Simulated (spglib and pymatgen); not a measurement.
A powder of Cs₂PrAgF₆ is cubic.

Simulated powder pattern, Cu Kα, λ = 1.54184 Å (kinematic, ideal powder, no thermal factors, no anomalous dispersion; the 18 strongest lines at most, above 1 %, up to 2θ = 90°):

```
2θ (°)  I/Imax (%)
------  ----------
15.97          1.2
26.23          100
32.27          2.8
37.43           35
46.28           43
53.98           22
60.98           19
67.53          7.3
73.79           22
79.85          3.3
85.80           11
```

**Question.** Assign Miller indices and find the cell.

**Answer.** With 1/d² = (h² + k² + l²)/a², the values of sin²θ stand in the ratios 3 : 8 : 12 : 16 : 24 : 32 : 40 : 48 : 56 : 64 : 72. Centring F, a = b = c = 9.610 Å, α = β = γ = 90.00°. Lines: 15.97° (111), 26.23° (220), 32.27° (222), 37.43° (400), 46.28° (422), 53.98° (440), 60.98° (620), 67.53° (444), 73.79° (642), 79.85° (800), 85.80° (822)+(660). The structure behind the pattern has space group Fm-3m (No. 225); the lines alone need not fix it.

Structure: Materials Project mp-1113230, relaxed with DFT. By spglib and pymatgen, symprec 0.01 Å.
